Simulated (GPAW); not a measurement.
**Work function of 1T-CdClI monolayer at several levels**

Aim: the work function of both faces of 1T-CdClI monolayer, and its spread over functionals and bases. Where a layer proves gapped, the work function hangs on where the smearing puts the Fermi level, and the band edges take its place.

Calculated with GPAW 26.7.0; GPAW, PAW setups; layer in a repeated cell with vacuum, relaxation of atoms and in-plane cell, in the first sound run; inputs show where later runs differ.

Report form: the programs' logs are mostly left out.

## (1) The structure

The cell holds 3 atoms: 1 I, 1 Cd and 1 Cl. Its edges and angles: a = 4.120 Å, b = 4.120 Å, c = 16.329 Å, α = 90.0°, β = 90.0°, γ = 120.0°. Vacuum lies along c.

## (2) Relaxation

Forces are removed first; all later runs use this geometry.

Contents of run.py:

```python
import json
import numpy as np
from ase import Atoms
from ase.filters import FrechetCellFilter
from ase.optimize import BFGS
from gpaw import GPAW, PW

slab = Atoms(
    ['I', 'Cd', 'Cl'],
    positions=[
        [2.06000, 1.18934, 7.00000],
        [0.00000, 0.00000, 8.43497],
        [-0.00000, 2.37868, 9.32940]],
    cell=[[4.12, 0.0, 0.0], [-2.06, 3.56802, 0.0], [0.0, 0.0, 16.3294]],
    pbc=[True, True, True])

slab.calc = GPAW(mode=PW(600), xc='PBE', kpts={'size': (9, 9, 1), 'gamma': True},
                 occupations={'name': 'fermi-dirac', 'width': 0.05}, nbands='160%',
                 convergence={'density': 1e-05}, maxiter=200,
                 symmetry={'tolerance': 1e-3}, txt='slab.txt')
result = {}
# The in-plane cell is free; stress needs a cell that repeats along all three vectors
path = []
opt = BFGS(FrechetCellFilter(slab, mask=[1, 1, 0, 0, 0, 1]), maxstep=0.2)
opt.attach(lambda: path.append((slab.get_potential_energy(), slab.positions.tolist(), slab.get_forces().tolist())))
result['relaxed'] = bool(opt.run(fmax=0.02, steps=45))
result['path'] = path
result['cell'] = slab.cell.tolist()
print('in-plane lattice', slab.cell.cellpar().round(4)[[0, 1, 5]])
energy = slab.get_potential_energy()
fermi = slab.calc.get_fermi_level()
v = slab.calc.get_electrostatic_potential().mean((0, 1)) - fermi
n = slab.calc.get_pseudo_density().mean((0, 1))
L = slab.cell[2, 2]
z = np.arange(len(v)) * L / len(v)
low, high = slab.positions[:, 2].min(), slab.positions[:, 2].max()
below, above = np.interp([low - 4.8, high + 4.8], z, v)
slopes = [np.interp(x, z, np.gradient(v, z)) for x in (low - 4.8, high + 4.8)]
eps = np.array([[slab.calc.get_eigenvalues(k, s) for k in range(len(slab.calc.get_ibz_k_points()))]
                for s in range(slab.calc.get_number_of_spins())]) - fermi
top, bottom = eps[eps < 0].max(), eps[eps > 0].min()
dipole = slab.get_dipole_moment()[2]
print(f'energy {energy:.4f} eV, Fermi level {fermi:.4f} eV, dipole {dipole:.5f} e A')
print(f'potential 4.8 A off the faces, from the Fermi level: lower {below:.4f} eV, upper {above:.4f} eV')
print(f'slope of the potential there: lower {slopes[0]:.5f}, upper {slopes[1]:.5f} eV/A')
print(f'nearest levels on the mesh: {top:.4f} and {bottom:.4f} eV')
print('magnetic moment', round(slab.get_magnetic_moment(), 3))
result.update(energy=energy, fermi=fermi, dipole=dipole, below=below, above=above, slopes=slopes, edges=[top, bottom],
              z=z.tolist(), v=v.tolist(), n=n.tolist(), positions=slab.positions.tolist(),
              forces=slab.get_forces(apply_constraint=False).tolist(), moments=slab.get_magnetic_moments().tolist())
json.dump(result, open('result.json', 'w'))
```

On the command line:

```
$ OMP_NUM_THREADS=1 OPENBLAS_NUM_THREADS=1 python run.py
```

Elapsed: 5.8 min, on 1 thread of AMD EPYC 7B13 (Zen 3), shared host; peak memory 0.39 GiB.

This step gave:

```
dipole along the normal                    : -0.05551 e·Å
levels nearest the Fermi level on the mesh : -1.298, 1.119 eV from the Fermi level
```

The electrostatic potential energy of an electron (without an applied field's), less the Fermi level, planar mean by z:

z (Å), electrostatic potential energy of an electron (without an applied field's), less the Fermi level, planar mean (eV) and a bar from the least value:
```
      0.0        5.1 ##############################
      0.5        5.1 ##############################
      1.0        5.0 ##############################
      1.5        5.0 ##############################
      2.0        5.0 ##############################
      2.5        5.0 ##############################
      3.0        5.0 ##############################
      3.5        4.9 ##############################
      4.0        4.9 #############################
      4.5        4.8 #############################
      5.0        4.4 #############################
      5.5        2.9 ##########################
      6.0       -3.0 #################
      6.5      -13.9 
      7.0       -9.1 ########
      7.5       -2.1 ###################
      8.0       -5.8 #############
      8.5       -9.8 ######
      9.0       -4.0 ################
      9.5       -7.6 ##########
     10.0       -5.9 #############
     10.5        2.7 ##########################
     11.0        4.8 #############################
     11.5        5.2 ##############################
     12.0        5.2 ##############################
     12.5        5.2 ##############################
     13.0        5.2 ##############################
     13.5        5.2 ##############################
     14.0        5.2 ##############################
     14.5        5.2 ##############################
     15.0        5.1 ##############################
     15.5        5.1 ##############################
     16.0        5.1 ##############################
```

Pseudo valence density, planar mean against z:

```tsv
z (Å)	pseudo valence density, planar mean (e/Å³)
0.00	0
0.51	0
0.85	0
1.36	0
1.70	8.9e-7
2.21	5.2e-6
2.55	1.4e-5
3.06	6.3e-5
3.57	3.0e-4
3.91	8.3e-4
4.42	0.00384
4.76	0.0107
5.27	0.0476
5.61	0.117
6.12	0.260
6.63	0.129
6.97	0.266
7.48	0.262
7.82	0.318
8.33	0.800
8.67	0.614
9.19	0.368
9.53	0.360
10.04	0.320
10.55	0.129
10.89	0.0442
11.40	0.00798
11.74	0.00258
12.25	4.9e-4
12.59	1.6e-4
13.10	3.1e-5
13.61	6.3e-6
13.95	2.3e-6
14.46	0
14.80	0
15.31	0
15.65	0
16.16	0
```

The relaxation lowered the energy of the cell by 0.977 eV (energies extrapolated to zero smearing; the optimiser's log prints free energies). The largest force left on a free atom is 0.0028 eV/Å.

## (3) The slab's potential

The work function is the vacuum plateau of the electrostatic potential less the Fermi level; a dipole layer lets the two faces have plateaus of their own.

This step: GPAW, PAW setups; slab in vacuum (GPAW 26.7.0).

The cell differs from the one that the last finished run ended in (c 16.329 → 17.130 Å).

run.py, as its differences from that of step 2:

```diff
@@ -3,4 +3,2 @@
 from ase import Atoms
-from ase.filters import FrechetCellFilter
-from ase.optimize import BFGS
 from gpaw import GPAW, PW
@@ -10,21 +8,14 @@
     positions=[
-        [2.06000, 1.18934, 7.00000],
-        [0.00000, 0.00000, 8.43497],
-        [-0.00000, 2.37868, 9.32940]],
-    cell=[[4.12, 0.0, 0.0], [-2.06, 3.56802, 0.0], [0.0, 0.0, 16.3294]],
-    pbc=[True, True, True])
+        [2.06808, 1.19400, 7.00000],
+        [-0.00000, 0.00000, 8.78542],
+        [0.00000, 2.38801, 10.12952]],
+    cell=[[4.13616, -0.0, 0.0], [-2.06808, 3.58201, 0.0], [0.0, 0.0, 17.1295]],
+    pbc=[True, True, False])
 
-slab.calc = GPAW(mode=PW(600), xc='PBE', kpts={'size': (9, 9, 1), 'gamma': True},
+slab.calc = GPAW(mode=PW(400), xc='PBE', kpts={'size': (9, 9, 1), 'gamma': True},
                  occupations={'name': 'fermi-dirac', 'width': 0.05}, nbands='160%',
                  convergence={'density': 1e-05}, maxiter=200,
+                 poissonsolver={'dipolelayer': 'xy'},
                  symmetry={'tolerance': 1e-3}, txt='slab.txt')
 result = {}
-# The in-plane cell is free; stress needs a cell that repeats along all three vectors
-path = []
-opt = BFGS(FrechetCellFilter(slab, mask=[1, 1, 0, 0, 0, 1]), maxstep=0.2)
-opt.attach(lambda: path.append((slab.get_potential_energy(), slab.positions.tolist(), slab.get_forces().tolist())))
-result['relaxed'] = bool(opt.run(fmax=0.02, steps=45))
-result['path'] = path
-result['cell'] = slab.cell.tolist()
-print('in-plane lattice', slab.cell.cellpar().round(4)[[0, 1, 5]])
 energy = slab.get_potential_energy()
```

The job ended after 12 s (1 thread; peak memory 0.21 GiB).

Numbers from this step:

```
dipole along the normal                    : -0.03977 e·Å
levels nearest the Fermi level on the mesh : -1.355, 1.070 eV from the Fermi level
upper work function                        : 5.292 eV
lower work function                        : 4.805 eV
upper ionisation energy                    : 6.647 eV
```

Table of electrostatic potential energy of an electron (without an applied field's), less the Fermi level, planar mean by z:

z (Å), electrostatic potential energy of an electron (without an applied field's), less the Fermi level, planar mean (eV) and a bar from the least value:
```
      0.0        5.0 ##############################
      0.5        4.8 #############################
      1.0        4.8 #############################
      1.5        4.8 #############################
      2.0        4.8 #############################
      2.5        4.8 #############################
      3.0        4.8 #############################
      3.5        4.8 #############################
      4.0        4.8 #############################
      4.5        4.8 #############################
      5.0        4.7 #############################
      5.5        4.2 ############################
      6.0        2.1 #########################
      6.5       -5.5 ##############
      7.0      -14.7 
      7.5       -6.6 ############
      8.0       -2.1 ###################
      8.5       -7.6 ###########
      9.0       -8.7 #########
      9.5       -3.6 #################
     10.0       -9.4 ########
     10.5       -3.1 #################
     11.0        3.5 ###########################
     11.5        5.0 #############################
     12.0        5.2 ##############################
     12.5        5.3 ##############################
     13.0        5.3 ##############################
     13.5        5.3 ##############################
     14.0        5.3 ##############################
     14.5        5.3 ##############################
     15.0        5.3 ##############################
     15.5        5.3 ##############################
     16.0        5.3 ##############################
     16.5        5.3 ##############################
     17.0        5.1 ##############################
```

Pseudo valence density, planar mean against z:

```tsv
z (Å)	pseudo valence density, planar mean (e/Å³)
0.00	0
0.43	0
0.86	0
1.28	0
1.93	0
2.36	2.6e-6
2.78	9.3e-6
3.21	3.3e-5
3.64	1.2e-4
4.07	4.3e-4
4.50	0.00154
4.92	0.00554
5.57	0.0370
6.00	0.117
6.42	0.251
6.85	0.157
7.28	0.233
7.71	0.280
8.14	0.290
8.78	0.819
9.21	0.465
9.64	0.373
10.06	0.321
10.49	0.308
10.92	0.132
11.35	0.0339
11.99	0.00393
12.42	9.5e-4
12.85	2.4e-4
13.28	6.1e-5
13.70	1.6e-5
14.13	5.1e-6
14.56	2.3e-6
14.99	1.4e-6
15.63	0
16.06	0
16.49	0
16.92	0
```

The layer is gapped, so the Fermi level lies somewhere inside the gap, set by smearing and numerics, and these work functions are no property of the material; the band edges below the vacuum level are. The potential is flat to 1.4e-4 eV/Å where it is read, so the vacuum is wide enough.

## (4) Self-consistent run: xc = "vdW-DF2"

The same geometry under vdW-DF2, to see how far the functional moves the levels against the vacuum (the van der Waals functionals take revPBE setups).

run.py, as its differences from that of step 3:

```diff
@@ -14,3 +14,3 @@
 
-slab.calc = GPAW(mode=PW(400), xc='PBE', kpts={'size': (9, 9, 1), 'gamma': True},
+slab.calc = GPAW(mode=PW(400), xc='vdW-DF2', kpts={'size': (9, 9, 1), 'gamma': True},
                  occupations={'name': 'fermi-dirac', 'width': 0.05}, nbands='160%',
```

Elapsed: 21 s, on 1 thread; peak memory 0.37 GiB.

This step gave:

```
dipole along the normal                    : -0.04138 e·Å
levels nearest the Fermi level on the mesh : -1.205, 0.9670 eV from the Fermi level
upper work function                        : 5.755 eV
lower work function                        : 5.249 eV
upper ionisation energy                    : 6.961 eV
```

The electrostatic potential energy of an electron (without an applied field's), less the Fermi level, planar mean by z:

```tsv
z (Å)	electrostatic potential energy of an electron (without an applied field's), less the Fermi level, planar mean (eV)
0.0	5.50
0.5	5.25
1.0	5.25
1.5	5.25
2.0	5.25
2.5	5.25
3.0	5.25
3.5	5.25
4.0	5.24
4.5	5.21
5.0	5.08
5.5	4.53
6.0	2.34
6.5	-5.36
7.0	-14.6
7.5	-6.60
8.0	-2.10
8.5	-7.63
9.0	-8.70
9.5	-3.50
10.0	-9.12
10.5	-2.83
11.0	3.88
11.5	5.38
12.0	5.68
12.5	5.74
13.0	5.75
13.5	5.75
14.0	5.76
14.5	5.76
15.0	5.76
15.5	5.76
16.0	5.76
16.5	5.76
17.0	5.60
```

Table of pseudo valence density, planar mean by z:

```tsv
z (Å)	pseudo valence density, planar mean (e/Å³)
0.00	0
0.43	0
0.86	0
1.28	8.6e-7
1.93	2.1e-6
2.36	5.5e-6
2.78	1.5e-5
3.21	4.6e-5
3.64	1.6e-4
4.07	5.4e-4
4.50	0.00184
4.92	0.00623
5.57	0.0379
6.00	0.117
6.42	0.251
6.85	0.157
7.28	0.232
7.71	0.280
8.14	0.289
8.78	0.818
9.21	0.463
9.64	0.373
10.06	0.322
10.49	0.309
10.92	0.132
11.35	0.0347
11.99	0.00433
12.42	0.00110
12.85	2.8e-4
13.28	7.5e-5
13.70	2.3e-5
14.13	8.2e-6
14.56	3.7e-6
14.99	2.0e-6
15.63	0
16.06	0
16.49	0
16.92	0
```

Force by atom:

```tsv
atom	x (eV/Å)	y (eV/Å)	z (eV/Å)	size
I1	0.000	0.000	-0.589	0.589
Cd2	0.000	0.000	0.156	0.156
Cl3	0.000	0.000	0.435	0.435
```

The highest filled level lies 1.21 eV under the Fermi level, so the ionisation energy from the upper face is 5.755 + 1.21 = 6.961 eV, against 6.647 eV in the base run.

## (5) Self-consistent run: xc = "RPBE"

The same geometry under RPBE, to see how far the functional moves the levels against the vacuum.

run.py, as its differences from that of step 4:

```diff
@@ -14,3 +14,3 @@
 
-slab.calc = GPAW(mode=PW(400), xc='vdW-DF2', kpts={'size': (9, 9, 1), 'gamma': True},
+slab.calc = GPAW(mode=PW(400), xc='RPBE', kpts={'size': (9, 9, 1), 'gamma': True},
                  occupations={'name': 'fermi-dirac', 'width': 0.05}, nbands='160%',
```

Run time: 13 s. Hardware: 1 thread; peak memory 0.21 GiB.

Numbers from this step:

| Item | Value |
| --- | --- |
| dipole along the normal | -0.03896 e·Å |
| levels nearest the Fermi level on the mesh | -1.489, 1.062 eV from the Fermi level |
| upper work function | 5.086 eV |
| lower work function | 4.609 eV |
| upper ionisation energy | 6.575 eV |

Electrostatic potential energy of an electron (without an applied field's), less the Fermi level, planar mean against z:

```tsv
z (Å)	electrostatic potential energy of an electron (without an applied field's), less the Fermi level, planar mean (eV)
0.0	4.85
0.5	4.61
1.0	4.61
1.5	4.61
2.0	4.61
2.5	4.61
3.0	4.61
3.5	4.61
4.0	4.60
4.5	4.58
5.0	4.46
5.5	3.97
6.0	1.88
6.5	-5.73
7.0	-14.9
7.5	-6.86
8.0	-2.35
8.5	-7.88
9.0	-8.99
9.5	-3.89
10.0	-9.60
10.5	-3.36
11.0	3.30
11.5	4.74
12.0	5.02
12.5	5.07
13.0	5.08
13.5	5.09
14.0	5.09
14.5	5.09
15.0	5.09
15.5	5.09
16.0	5.09
16.5	5.09
17.0	4.94
```

The highest filled level lies 1.49 eV under the Fermi level, so the ionisation energy from the upper face is 5.086 + 1.49 = 6.575 eV, against 6.647 eV in the base run.

## (6) Self-consistent run: xc = "revPBE"

The same geometry under revPBE, to see how far the functional moves the levels against the vacuum.

run.py, as its differences from that of step 5:

```diff
@@ -14,3 +14,3 @@
 
-slab.calc = GPAW(mode=PW(400), xc='RPBE', kpts={'size': (9, 9, 1), 'gamma': True},
+slab.calc = GPAW(mode=PW(400), xc='revPBE', kpts={'size': (9, 9, 1), 'gamma': True},
                  occupations={'name': 'fermi-dirac', 'width': 0.05}, nbands='160%',
```

Elapsed: 13 s, on 1 thread; peak memory 0.21 GiB.

Numbers from this step:

```
dipole along the normal                    : -0.03883 e·Å
levels nearest the Fermi level on the mesh : -1.482, 1.055 eV from the Fermi level
upper work function                        : 5.084 eV
upper ionisation energy                    : 6.566 eV
```

The electrostatic potential energy of an electron (without an applied field's), less the Fermi level, planar mean by z:

z (Å), electrostatic potential energy of an electron (without an applied field's), less the Fermi level, planar mean (eV) and a bar from the least value:
```
      0.0        4.8 ##############################
      0.5        4.6 #############################
      1.0        4.6 #############################
      1.5        4.6 #############################
      2.0        4.6 #############################
      2.5        4.6 #############################
      3.0        4.6 #############################
      3.5        4.6 #############################
      4.0        4.6 #############################
      4.5        4.6 #############################
      5.0        4.5 #############################
      5.5        4.0 ############################
      6.0        1.9 #########################
      6.5       -5.7 ##############
      7.0      -14.9 
      7.5       -6.8 ############
      8.0       -2.3 ###################
      8.5       -7.8 ###########
      9.0       -9.0 #########
      9.5       -3.9 #################
     10.0       -9.6 ########
     10.5       -3.3 #################
     11.0        3.3 ###########################
     11.5        4.7 #############################
     12.0        5.0 ##############################
     12.5        5.1 ##############################
     13.0        5.1 ##############################
     13.5        5.1 ##############################
     14.0        5.1 ##############################
     14.5        5.1 ##############################
     15.0        5.1 ##############################
     15.5        5.1 ##############################
     16.0        5.1 ##############################
     16.5        5.1 ##############################
     17.0        4.9 ##############################
```

The highest filled level lies 1.48 eV under the Fermi level, so the ionisation energy from the upper face is 5.084 + 1.48 = 6.566 eV, against 6.647 eV in the base run.

## (7) OptPBE vdW: xc = "optPBE-vdW"

The same geometry under optPBE-vdW, to see how far the functional moves the levels against the vacuum (the van der Waals functionals take revPBE setups).

run.py, as its differences from that of step 6:

```diff
@@ -14,3 +14,3 @@
 
-slab.calc = GPAW(mode=PW(400), xc='revPBE', kpts={'size': (9, 9, 1), 'gamma': True},
+slab.calc = GPAW(mode=PW(400), xc='optPBE-vdW', kpts={'size': (9, 9, 1), 'gamma': True},
                  occupations={'name': 'fermi-dirac', 'width': 0.05}, nbands='160%',
```

It took 21 s on 1 thread; peak memory 0.37 GiB.

This step gave:

- dipole along the normal: -0.03882 e·Å
- levels nearest the Fermi level on the mesh: -1.344, 1.050 eV from the Fermi level
- upper work function: 5.498 eV
- lower work function: 5.023 eV
- upper ionisation energy: 6.842 eV

The highest filled level lies 1.34 eV under the Fermi level, so the ionisation energy from the upper face is 5.498 + 1.34 = 6.842 eV, against 6.647 eV in the base run.

## (8) Self-consistent run: xc = "LDA"

The same geometry under LDA, to see how far the functional moves the levels against the vacuum.

run.py, as its differences from that of step 7:

```diff
@@ -14,3 +14,3 @@
 
-slab.calc = GPAW(mode=PW(400), xc='optPBE-vdW', kpts={'size': (9, 9, 1), 'gamma': True},
+slab.calc = GPAW(mode=PW(400), xc='LDA', kpts={'size': (9, 9, 1), 'gamma': True},
                  occupations={'name': 'fermi-dirac', 'width': 0.05}, nbands='160%',
```

It took 11 s on 1 thread; peak memory 0.2 GiB.

Numbers from this step:

```yaml
dipole_along_the_normal: -0.04086 e·Å
levels_nearest_the_fermi_level_on_the_mesh: -1.227, 0.9758 eV from the Fermi level
upper_work_function: 5.636 eV
lower_work_function: 5.136 eV
upper_ionisation_energy: 6.863 eV
```

The highest filled level lies 1.23 eV under the Fermi level, so the ionisation energy from the upper face is 5.636 + 1.23 = 6.863 eV, against 6.647 eV in the base run.

[end of part 1 of 2]

[Logs are printed without paths, hosts, clocks, repeated set-up lines and the standing remarks that a program may print on its own settings, such as how far it seeks lower states.]

[Hosts, paths, dates, database ids (printed as entryN), source tags and the programs' standing remarks are cut or masked in the printed files.]
